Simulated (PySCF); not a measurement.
Gas-phase reaction: C₂H₆ + 2 C₃H₇ (i-propyl) ⇌ 2 C₄H₁₀ (isobutane)

Computed with PySCF and rigid-rotor harmonic-oscillator thermochemistry at 1 bar. 'Table' is the NASA 1993 thermochemical table (part measured, part estimated). † marks an energy on the PBE0/def2-TZVP geometry and frequencies; other levels use their own. Open shells (unrestricted): C₃H₇ (i-propyl) (multiplicity 2); the rest are closed-shell singlets. B3LYP is the form with VWN-RPA correlation. The table's entry may be an old estimate for C₃H₇ (i-propyl) (not checked at source).

PBE/def2-SVP gives ΔH°(298 K) = -332.2 kJ.

Q: What does B3LYP/def2-TZVP† give, and where does the table lie?

A: B3LYP/def2-TZVP†: -303.9 kJ. Table: -372.7 kJ.
